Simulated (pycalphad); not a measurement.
All values are pycalphad results on the COST 507 light-alloy database (1999) (1 atm), not direct measurements. No gas phase is included, though pure Al would boil below 3050 K. The data set is of 1999 and partly superseded. Kinetics are ignored, which matters at the lower temperatures.

Task: How does the equilibrium phase assembly of W-47.3Al (at.%) change on cooling from 3050 K to 550 K?

Result: 
```json
[
 {"T (K)": "1925.6", "phases above": "BCC_A2 + LIQUID", "phases below": "AL2W + BCC_A2"},
 {"T (K)": "1602.6", "phases above": "AL2W + BCC_A2", "phases below": "AL7W3 + BCC_A2"},
 {"T (K)": "1580.0", "phases above": "AL7W3 + BCC_A2", "phases below": "AL77W23 + BCC_A2"},
 {"T (K)": "1571.0", "phases above": "AL77W23 + BCC_A2", "phases below": "AL4W + BCC_A2"}
]
```
Changes were sought between steps of 100 K, so a narrower field can be missed. At the top of the range, 3050 K, the alloy is not yet fully liquid: it holds LIQUID + BCC_A2.

Database names, with the compositions (at.%) that they take in these runs: AL2W: Al 67 W 33; AL4W: Al 80 W 20. BCC_A2 is bcc.
